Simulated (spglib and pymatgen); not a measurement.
```cif
data_Ba4Ge4Pt4
_chemical_formula_sum 'Ba4 Ge4 Pt4'
_space_group_name_H-M_alt 'P213'
_space_group_IT_number 198
_space_group_name_Hall 'P 2ac 2ab 3'
_cell_length_a 6.80507
_cell_length_b 6.80507
_cell_length_c 6.80507
_cell_angle_alpha 90.000
_cell_angle_beta 90.000
_cell_angle_gamma 90.000
loop_
_atom_site_label
_atom_site_type_symbol
_atom_site_symmetry_multiplicity
_atom_site_Wyckoff_symbol
_atom_site_fract_x
_atom_site_fract_y
_atom_site_fract_z
_atom_site_occupancy
Ba1 Ba 4 a 0.13629 0.13629 0.13629 1
Ge1 Ge 4 a 0.84352 0.84352 0.84352 1
Pt1 Pt 4 a 0.40943 0.40943 0.40943 1
```

Problem. Which lines does a powder of this crystal give with Co Kα radiation (λ = 1.79026 Å)?

Solution. Simulated powder pattern, Co Kα, λ = 1.79026 Å (kinematic, ideal powder, no thermal factors, no anomalous dispersion; the 30 strongest lines at most, above 1 %, up to 2θ = 90°):

| 2θ (°) | I/Imax (%) | hkl |
|---|---|---|
| 21.44 | 20 | (110) |
| 26.34 | 16 | (111) |
| 30.51 | 1.5 | (200) |
| 34.21 | 83 | (201)+(210) |
| 37.59 | 100 | (211) |
| 43.68 | 2.4 | (220) |
| 46.48 | 17 | (221) |
| 49.16 | 12 | (310)+(301) |
| 51.73 | 13 | (311) |
| 54.22 | 2.4 | (222) |
| 56.62 | 6.4 | (302)+(320) |
| 58.97 | 60 | (321)+(312) |
| 63.49 | 16 | (400) |
| 65.69 | 18 | (410)+(401) |
| 69.97 | 14 | (331) |
| 74.14 | 14 | (412)+(421) |
| 76.19 | 4.0 | (332) |
| 80.24 | 5.4 | (422) |
| 82.25 | 6.0 | (430)+(403) |
| 84.25 | 8.4 | (413)+(431) |
| 86.23 | 12 | (333)+(511) |

Coordinates from mp-22151 of the Materials Project (computed, not measured). (spglib and pymatgen; tolerance 0.01 Å.)
